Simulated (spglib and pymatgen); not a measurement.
Total pair distribution g(r) of the ideal crystal, all pairs weighted alike, broadened by a Gaussian of σ = 0.08 Å:

```json
[
 {"r (Å)": "1.6", "g(r)": "0.00"},
 {"r (Å)": "1.7", "g(r)": "0.01"},
 {"r (Å)": "1.8", "g(r)": "0.25"},
 {"r (Å)": "1.9", "g(r)": "1.37"},
 {"r (Å)": "2.0", "g(r)": "1.60"},
 {"r (Å)": "2.1", "g(r)": "0.40"},
 {"r (Å)": "2.2", "g(r)": "0.05"},
 {"r (Å)": "2.3", "g(r)": "0.33"},
 {"r (Å)": "2.4", "g(r)": "1.19"},
 {"r (Å)": "2.5", "g(r)": "1.80"},
 {"r (Å)": "2.6", "g(r)": "2.23"},
 {"r (Å)": "2.7", "g(r)": "2.17"},
 {"r (Å)": "2.8", "g(r)": "1.72"},
 {"r (Å)": "2.9", "g(r)": "0.87"},
 {"r (Å)": "3.0", "g(r)": "0.61"},
 {"r (Å)": "3.1", "g(r)": "1.23"},
 {"r (Å)": "3.2", "g(r)": "1.54"},
 {"r (Å)": "3.3", "g(r)": "1.29"},
 {"r (Å)": "3.4", "g(r)": "0.61"},
 {"r (Å)": "3.5", "g(r)": "0.62"},
 {"r (Å)": "3.6", "g(r)": "0.82"},
 {"r (Å)": "3.7", "g(r)": "0.83"},
 {"r (Å)": "3.8", "g(r)": "0.98"},
 {"r (Å)": "3.9", "g(r)": "0.59"},
 {"r (Å)": "4.0", "g(r)": "0.57"},
 {"r (Å)": "4.1", "g(r)": "0.86"},
 {"r (Å)": "4.2", "g(r)": "0.95"},
 {"r (Å)": "4.3", "g(r)": "0.60"},
 {"r (Å)": "4.4", "g(r)": "0.81"},
 {"r (Å)": "4.5", "g(r)": "1.07"},
 {"r (Å)": "4.6", "g(r)": "0.98"},
 {"r (Å)": "4.7", "g(r)": "1.06"},
 {"r (Å)": "4.8", "g(r)": "0.97"},
 {"r (Å)": "4.9", "g(r)": "0.97"},
 {"r (Å)": "5.0", "g(r)": "1.07"},
 {"r (Å)": "5.1", "g(r)": "1.39"},
 {"r (Å)": "5.2", "g(r)": "1.47"},
 {"r (Å)": "5.3", "g(r)": "1.24"},
 {"r (Å)": "5.4", "g(r)": "1.01"},
 {"r (Å)": "5.5", "g(r)": "1.03"},
 {"r (Å)": "5.6", "g(r)": "1.47"},
 {"r (Å)": "5.7", "g(r)": "1.39"},
 {"r (Å)": "5.8", "g(r)": "1.08"},
 {"r (Å)": "5.9", "g(r)": "0.95"},
 {"r (Å)": "6.0", "g(r)": "0.70"}
]
```

Which structure gives this pair distribution?
A. K2(TaS2)3, R32, hexagonal axes (No. 155), a = b = 5.8786 Å, c = 47.3636 Å, α = β = 90.00°, γ = 120.00°
B. K2ZrF6, Cmcm (No. 63), a = 6.5602 Å, b = 11.4105 Å, c = 6.8827 Å, α = β = γ = 90.00°
C. KSb4F13, I-4 (No. 82), a = b = 9.4225 Å, c = 6.3383 Å, α = β = γ = 90.00°
D. K3TaF8, P6₃mc (No. 186), a = b = 8.2117 Å, c = 6.2195 Å, α = β = 90.00°, γ = 120.00°

D, K3TaF8, P6₃mc (No. 186), a = b = 8.2117 Å, c = 6.2195 Å, α = β = 90.00°, γ = 120.00°

Other candidates: KSb4F13, DFT-relaxed, Materials Project mp-27211; K2ZrF6, DFT-relaxed, Materials Project mp-13596; K2(TaS2)3, DFT-relaxed, Materials Project mp-1223710.

Structure: Materials Project mp-866663, relaxed with DFT. (spglib and pymatgen; tolerance 0.01 Å.)
